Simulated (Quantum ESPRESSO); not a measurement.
Effort and miss along a sweep of ecutwfc: LiMg (P1, 6 atoms in the cell)

```yaml
crystal:
  lattice:
    - [5.05135, 0.00000, 0.00000]
    - [0.00000, 1.57251, 7.96812]
    - [0.00000, -1.57251, 7.96812]
  atoms:
    - { symbol: Li, position: [0.03142, 0.95089, 0.04803] }
    - { symbol: Li, position: [0.98393, 0.33013, 0.33352] }
    - { symbol: Li, position: [0.48961, 0.61012, 0.50408] }
    - { symbol: Mg, position: [0.97761, 0.67425, 0.66403] }
    - { symbol: Mg, position: [0.50816, 0.89703, 0.88514] }
    - { symbol: Mg, position: [0.50927, 0.20423, 0.23185] }
```

Computed with PBEsol, GBRV 1.5 ultrasoft (PBESOL) pseudopotentials (plane waves; Quantum ESPRESSO).

Base settings: ecutwfc = 40 Ry; ecutrho = 200 Ry; occupations = smearing; smearing = mp; degauss = 0.0147 Ry; potentials = {Li: li_pbesol_v1.4.uspp.F.UPF, Mg: mg_pbesol_v1.4.uspp.F.UPF}; K_POINTS = automatic 4 6 6 0 0 0; conv_thr = 1e-11 Ry.

Misses are taken against the tightest run, 40 Ry, which need not be fully converged itself. The energy is the free energy per atom.

The count of work is k-points × plane waves × bands × iterations; it is no time, and leaves out set-up, grids and terms that scale otherwise. Core times come from one kind of shared machine and are given to one figure; runs under 30 s give none.

The starting cell comes from a database of computed structures (which also holds hypothetical and non-ambient phases and stackings), without a prior relaxation at this level. Its atoms were displaced at random from the sites of space group no. 38. Without a gap this mesh is coarse (it stands for a supercell whose shortest vector is 19 Å).

| ecutwfc | energy less reference (meV/atom) | pressure less reference (GPa) | largest difference in the force on any atom (eV/Å) | count of work / reference | core time / reference (rough) |
|---|---|---|---|---|---|
| 16 Ry (ecutrho: 200 Ry → 80 Ry) | 13263.61 | -357.29 | 0.196 | 0.26 | 0.1 |
| 20 Ry (ecutrho: 200 Ry → 100 Ry) | 3465.07 | -120.64 | 0.026 | 0.33 | 0.3 |
| 24 Ry (ecutrho: 200 Ry → 120 Ry) | 834.25 | -37.74 | 0.008 | 0.47 | 0.3 |
| 28 Ry (ecutrho: 200 Ry → 140 Ry) | 170.92 | -10.46 | 0.006 | 0.59 | 0.5 |
| 32 Ry (ecutrho: 200 Ry → 160 Ry) | 24.64 | -2.23 | 0.001 | 0.72 | 0.6 |
| 40 Ry | 0.00 | 0.00 | 0.000 | 1.0 | 1 |

The last two settings still differ by 25 meV/atom, so the table cannot show that the reference is converged.

The step from 16 Ry (ecutrho: 200 Ry → 80 Ry) to 28 Ry (ecutrho: 200 Ry → 140 Ry): it takes the miss in the energy from 13000 to 170 meV/atom, for 2.3 times the count of work and roughly 4 times the time.
